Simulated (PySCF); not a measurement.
Sn(H)3(NMe2) (C2H9NSn), SMILES C[N](C)[SnH3].

Geometry optimised at B3LYP-D3(BJ)/def2-SVP. The structure was generated by enumeration; whether it is a known compound was not checked. The def2 effective core potentials stand for the cores of Sn; spin–orbit coupling is left out.

Method: TDDFT-LC-ωPBE/def2-SVPD (PySCF).

Vertical excitations. Isolated molecule, no solvent. State labels are in the subgroup Cs.

Computed excitation energies, oscillator strengths and character:
```json
[
 {"state": "S1", "symmetry": "A'", "energy (eV)": "5.46", "λ (nm)": "227", "f": "0.026", "main pairs": "HOMO→LUMO+1 78 %, HOMO→LUMO+6 13 %"},
 {"state": "S2", "symmetry": "A'", "energy (eV)": "6.21", "λ (nm)": "200", "f": "0.045", "main pairs": "HOMO→LUMO 82 %"},
 {"state": "S3", "symmetry": "A\"", "energy (eV)": "6.71", "λ (nm)": "185", "f": "0.002", "main pairs": "HOMO→LUMO+2 90 %"},
 {"state": "S4", "symmetry": "A'", "energy (eV)": "7.07", "λ (nm)": "175", "f": "0.026", "main pairs": "HOMO→LUMO+3 83 %"},
 {"state": "S5", "symmetry": "A'", "energy (eV)": "7.29", "λ (nm)": "170", "f": "0.004", "main pairs": "HOMO→LUMO+4 85 %"},
 {"state": "S6", "symmetry": "A\"", "energy (eV)": "7.74", "λ (nm)": "160", "f": "0.000", "main pairs": "HOMO→LUMO+5 94 %"},
 {"state": "S7", "symmetry": "A'", "energy (eV)": "7.85", "λ (nm)": "158", "f": "0.036", "main pairs": "HOMO→LUMO+7 45 %, HOMO→LUMO+6 28 %, HOMO→LUMO+3 8 %, HOMO→LUMO+9 8 %"},
 {"state": "S8", "symmetry": "A'", "energy (eV)": "8.16", "λ (nm)": "152", "f": "0.017", "main pairs": "HOMO−3→LUMO+1 36 %, HOMO−1→LUMO+1 19 %, HOMO→LUMO+6 17 %, HOMO→LUMO+7 6 %"},
 {"state": "T1", "symmetry": "A'", "energy (eV)": "4.88", "λ (nm)": "254", "f": "0", "main pairs": "HOMO→LUMO+1 62 %, HOMO→LUMO+6 19 %"},
 {"state": "T2", "symmetry": "A'", "energy (eV)": "5.95", "λ (nm)": "208", "f": "0", "main pairs": "HOMO→LUMO 66 %, HOMO→LUMO+1 16 %"},
 {"state": "T3", "symmetry": "A\"", "energy (eV)": "6.58", "λ (nm)": "188", "f": "0", "main pairs": "HOMO→LUMO+2 86 %"},
 {"state": "T4", "symmetry": "A'", "energy (eV)": "6.58", "λ (nm)": "188", "f": "0", "main pairs": "HOMO→LUMO+3 69 %, HOMO→LUMO+7 14 %"}
]
```
Triplets are in the Tamm–Dancoff approximation, which puts them higher than full response would, so one can lie above its singlet here.
Roots above 7.8 eV, the ΔSCF ionisation energy, lie in the ionisation continuum and depend on the basis.
